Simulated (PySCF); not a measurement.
Gas-phase reaction: GaBr + 2 HBr ⇌ GaBr3 + H2

Method: PySCF energies plus ideal-gas RRHO corrections (1 bar). † marks an energy on the PBE0/def2-TZVP geometry and frequencies; other levels use their own. MP2 and CCSD(T) freeze the core. 6-31G* has spherical d functions here. All species are closed-shell singlets. B3LYP is the form with VWN-RPA correlation. Br, Ga: all electrons, no relativistic terms. MP2 isn't extrapolated to the basis-set limit. CCSD(T) isn't extrapolated to the basis-set limit.

```json
[
 {"level": "B3LYP/6-31G*", "ΔH°(298 K), kJ": "?"},
 {"level": "B3LYP/def2-TZVP†", "ΔH°(298 K), kJ": "-181"},
 {"level": "BLYP/def2-TZVP†", "ΔH°(298 K), kJ": "-162"},
 {"level": "CCSD(T)/def2-SVP†", "ΔH°(298 K), kJ": "-213"},
 {"level": "MP2/def2-SVP†", "ΔH°(298 K), kJ": "-244"},
 {"level": "PBE0/def2-QZVP†", "ΔH°(298 K), kJ": "?"},
 {"level": "PBE0/def2-TZVP", "ΔH°(298 K), kJ": "-214"},
 {"level": "r2SCAN/def2-TZVP†", "ΔH°(298 K), kJ": "?"},
 {"level": "ωB97M-V/def2-TZVP†", "ΔH°(298 K), kJ": "-212"},
 {"level": "ωB97X-V/def2-TZVP†", "ΔH°(298 K), kJ": "?"}
]
```

**Question.** Complete the blanks.

**Answer.** 
- B3LYP/6-31G*, ΔH°(298 K), kJ: -186
- PBE0/def2-QZVP†, ΔH°(298 K), kJ: -209
- r2SCAN/def2-TZVP†, ΔH°(298 K), kJ: -234
- ωB97X-V/def2-TZVP†, ΔH°(298 K), kJ: -227
